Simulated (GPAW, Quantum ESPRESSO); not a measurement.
A GPAW input for a self-consistent single point of CdS (P1, 2 atoms in the cell) (DFT PBE, plane waves, GPAW PAW datasets PBE (gpaw-data 1.0.1)):

```python
from ase import Atoms
from ase.units import GPa
from gpaw import GPAW

atoms = Atoms(['Cd', 'S'],
              cell=[[0.000000, 2.942955, 2.942955],
                    [2.942955, 0.000000, 2.942955],
                    [2.942955, 2.942955, 0.000000]],
              scaled_positions=[[-0.005536, 0.002441, -0.002080],
                                [0.255536, 0.247559, 0.252080]],
              pbc=True)

calc = GPAW(mode={'name': 'pw', 'ecut': 550},
            xc='PBE',
            kpts=(7, 7, 7),
            occupations={'name': 'fermi-dirac', 'width': 0.05},
            nbands=-6,
            convergence={'forces': 0.001, 'bands': -4},
            symmetry={'symmorphic': False, 'tolerance': 0.0005},
            maxiter=100)

atoms.calc = calc

energy = atoms.get_potential_energy()
print('Energy (eV):', round(energy, 6))
forces = atoms.get_forces()
print('Forces (eV/Ang):')
print(forces.round(5))
stress = atoms.get_stress()
print('Stress (GPa, Voigt):', (stress / GPa).round(4))
```

Problem. Translate this input to Quantum ESPRESSO.

Solution. One input that does it (others would too):

```fortran
&CONTROL
    calculation = 'scf',
    prefix = 'run',
    outdir = './out',
    pseudo_dir = './',
    tprnfor = .true.,
    tstress = .true.,
/
&SYSTEM
    ibrav = 0,
    nat = 2,
    ntyp = 2,
    ecutwfc = 40,
    ecutrho = 200,
    occupations = 'smearing',
    smearing = 'fd',
    degauss = 0.0036749,
/
&ELECTRONS
    conv_thr = 1.0d-9,
/
ATOMIC_SPECIES
Cd   112.4140  cd_pbe_v1.uspp.F.UPF
S     32.0600  s_pbe_v1.4.uspp.F.UPF
CELL_PARAMETERS {angstrom}
   0.000000000     2.942955000     2.942955000
   2.942955000     0.000000000     2.942955000
   2.942955000     2.942955000     0.000000000
ATOMIC_POSITIONS {angstrom}
Cd    0.001062407   -0.022413545   -0.009108446
S     1.470415093    1.493891045    1.480585946
K_POINTS {automatic}
7 7 7  0 0 0
```

Basis settings and potentials, where a program has them, do not carry over. This input uses DFT, PBE, plane waves, GBRV 1.5 ultrasoft (PBE) pseudopotentials.

The starting cell comes from a database of computed structures (which also holds hypothetical and non-ambient phases and stackings), without a prior relaxation at this level. Its atoms were displaced at random from the sites of space group no. 216.
